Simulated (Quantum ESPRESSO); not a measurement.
Worked example: self-consistent single point of Bi2Te3 (R3m, 5 atoms in the cell) in Quantum ESPRESSO.

Method of the run: PBE, GBRV 1.5 ultrasoft (PBE) pseudopotentials (plane waves; Quantum ESPRESSO).

```yaml
crystal:
  lattice:
    - [10.29289, -2.20095, 0.00000]
    - [10.29289, 2.20095, 0.00000]
    - [9.82226, 0.00000, 3.78299]
  atoms:
    - { symbol: Bi, position: [0.40163, 0.40163, 0.40163] }
    - { symbol: Bi, position: [0.60000, 0.60000, 0.60000] }
    - { symbol: Te, position: [0.00000, 0.00000, 0.00000] }
    - { symbol: Te, position: [0.21000, 0.21000, 0.21000] }
    - { symbol: Te, position: [0.79000, 0.79000, 0.79000] }
```

Reference input (self-consistent single point, DFT, PBE, plane waves, GBRV 1.5 ultrasoft (PBE) pseudopotentials): ecutwfc = 40 Ry; ecutrho = 200 Ry; occupations = smearing; smearing = fermi-dirac; degauss = 0.000734986 Ry; potentials = {Bi: bi_pbe_v1.uspp.F.UPF, Te: te_pbe_v1.uspp.F.UPF}; K_POINTS = automatic 3 3 3 0 0 0; conv_thr = 1e-11 Ry. This run's input differs from it in these lines:

```diff
@@ -12,4 +12,4 @@
     ntyp = 2,
-    ecutwfc = 40,
-    ecutrho = 200,
+    ecutwfc = 18,
+    ecutrho = 90,
     occupations = 'smearing',
```

The program printed (abridged):

```
     Self-consistent Calculation

     iteration #  1     ecut=    18.00 Ry     beta= 0.70

     negative rho (up, down):  7.787E-02 0.000E+00

     total energy              =    -449.64921408 Ry
     estimated scf accuracy    <       0.90936249 Ry

     iteration #  2     ecut=    18.00 Ry     beta= 0.70

     negative rho (up, down):  8.029E-02 0.000E+00

     total energy              =    -449.25448685 Ry
     estimated scf accuracy    <       3.39021581 Ry

     iteration #  3     ecut=    18.00 Ry     beta= 0.70

     negative rho (up, down):  8.298E-02 0.000E+00

     total energy              =    -449.77497512 Ry
     estimated scf accuracy    <       2.71035336 Ry

   [... 11 blocks of this kind left out ...]

     iteration # 15     ecut=    18.00 Ry     beta= 0.70

     negative rho (up, down):  8.290E-02 0.000E+00

     total energy              =    -450.05558656 Ry
     estimated scf accuracy    <          2.4E-11 Ry

     iteration # 16     ecut=    18.00 Ry     beta= 0.70

     negative rho (up, down):  8.290E-02 0.000E+00
     End of self-consistent calculation

     the Fermi energy is     7.6886 ev

!    total energy              =    -450.05558656 Ry
     estimated scf accuracy    <          3.8E-12 Ry
     smearing contrib. (-TS)   =      -0.00000000 Ry
     internal energy E=F+TS    =    -450.05558656 Ry

     convergence has been achieved in  16 iterations

     negative rho (up, down):  8.290E-02 0.000E+00

     Forces acting on atoms (cartesian axes, Ry/au):

     atom    1 type  1   force =    -0.01197064    0.00000000   -0.00148920
     atom    2 type  1   force =     0.00429580    0.00000000    0.00053446
     atom    3 type  2   force =     0.00140151    0.00000000    0.00017434
     atom    4 type  2   force =     0.00333110    0.00000000    0.00041439
     atom    5 type  2   force =     0.00294223    0.00000000    0.00036601

     Total force =     0.013649     Total SCF correction =     0.000009

     negative rho (up, down):  8.290E-02 0.000E+00
          total   stress  (Ry/bohr**3)                   (kbar)     P=       11.35
   0.00002569   0.00000000  -0.00000968            3.78        0.00       -1.42
   0.00000000   0.00010352   0.00000000            0.00       15.23        0.00
  -0.00000968   0.00000000   0.00010232           -1.42        0.00       15.05

   JOB DONE.
```

The run converged in 16 iterations. Against the reference run the free energy rises by 188 meV/atom, the pressure goes from 1.33 to 1.14 GPa, the largest force moves little (0.319 to 0.310 eV/Å) and the gap on the mesh moves little (0.301 to 0.297 eV).

The starting cell has typed, rounded lattice constants, without a prior relaxation at this level. Its lattice was rescaled by up to half a per cent. One atom was moved a little off its site on purpose. Spin-orbit coupling is off. At the lowered cutoff the pressure carries the error of an incomplete plane-wave basis.

Cost on one core of a shared machine: roughly 70 s.
